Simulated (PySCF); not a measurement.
Job for PySCF: R-HF/STO-3G on CH6SiSn (SMILES [CH3][Sn][SiH3]), a point of a torsion scan.

```python
from pyscf import gto, scf, dft, mp
from pyscf.data.elements import chemcore

mol = gto.M(
    atom='''
    C     1.80825231   -0.08848917    0.10614027
    Sn    0.43224016    0.88469515   -1.39110253
    Si   -1.71325360    0.10800508   -0.11324806
    H     1.64972170   -1.16606517    0.13980335
    H     2.86328742    0.07456662   -0.11326655
    H     1.62626548    0.28823211    1.11207233
    H    -2.04740114    0.94947585    1.05055049
    H    -1.69120107   -1.25725012    0.43796368
    H    -2.95808579    0.12790406   -0.90470860
    ''',
    basis='sto-3g',
    charge=0, spin=0, verbose=3, max_memory=1800)
mf = scf.RHF(mol)
mf.conv_tol = 1e-8
mf.max_cycle = 100
mf.kernel()
if not mf.converged:
    mf = mf.newton().run(mf.mo_coeff, mf.mo_occ)
```

The log:

```
converged SCF energy = -6289.7695006146
```

Self-consistency was reached.

Cost: very roughly 0.4 core-seconds.
